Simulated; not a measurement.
The gradient vanishes at this geometry of C3Ti3 (point group Cs).

```xyz
6

Ti    -0.2587     0.7847    -1.7619
C      0.8444    -0.5592    -1.6588
Ti     0.2076    -1.1405     0.0665
C     -1.0494     0.3946    -0.0578
Ti    -0.3799     0.9616     1.6488
C      0.7229    -0.3817     1.7632
```
Charge 0, spin multiplicity 1.

### Question
Is this stationary point a minimum or a saddle point for PBE0-D3(BJ)/def2-TZVP, restricted? Give the evidence from the Hessian.

### Answer
Minimum. Vibrational wavenumbers (cm⁻¹): 128, 147, 235, 351, 418, 439, 571, 577, 736, 770, 908, 941. The finite-difference Hessian keeps the D3 coordination weights fixed. Another start of this set ends 7.19 kcal/mol lower at this level (three-dimensional, 12 bonds (2 C with 3 neighbours, 1 C with 5 neighbours, 2 Ti with 4 neighbours, 1 Ti with 5 neighbours); Cs). The multiplicity was held at 1; other spin states were not compared, and one may lie lower.
